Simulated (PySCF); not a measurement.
Gas-phase reaction: 3 GaH + 2 N + NH₃ = 3 GaNH₂

Method: PySCF energies plus ideal-gas RRHO corrections (1 bar). † marks an energy on the PBE0/def2-TZVP geometry and frequencies; other levels use their own. MP2 and CCSD(T) freeze the core. 6-31G* has spherical d functions here. Open shells (unrestricted): N (multiplicity 4); the rest are closed-shell singlets. B3LYP is the form with VWN-RPA correlation. Ga: all electrons, no relativistic terms. GaH, GaNH₂: computed as isolated molecules; such fragments, hydroxides, amides, oligomers or adducts are transient or little studied in the gas. MP2 isn't extrapolated to the basis-set limit. CCSD(T) isn't extrapolated to the basis-set limit.

```json
[
 {"level": "B3LYP/6-31G*", "ΔH°(298 K), kJ": "-1196"},
 {"level": "CCSD(T)/def2-SVP†", "ΔH°(298 K), kJ": "-1113"},
 {"level": "CCSD(T)/def2-TZVPP†", "ΔH°(298 K), kJ": "…"},
 {"level": "M06-2X/def2-TZVP†", "ΔH°(298 K), kJ": "…"},
 {"level": "MP2/def2-SVP†", "ΔH°(298 K), kJ": "-1188"},
 {"level": "MP2/def2-TZVPP†", "ΔH°(298 K), kJ": "…"},
 {"level": "PBE/def2-TZVP†", "ΔH°(298 K), kJ": "…"},
 {"level": "LDA/def2-TZVP†", "ΔH°(298 K), kJ": "-1549"},
 {"level": "ωB97X-V/def2-TZVP†", "ΔH°(298 K), kJ": "-1263"}
]
```

Task: Fill in the missing entries.

Result: 
- CCSD(T)/def2-TZVPP†, ΔH°(298 K), kJ: -1195
- M06-2X/def2-TZVP†, ΔH°(298 K), kJ: -1275
- MP2/def2-TZVPP†, ΔH°(298 K), kJ: -1283
- PBE/def2-TZVP†, ΔH°(298 K), kJ: -1337
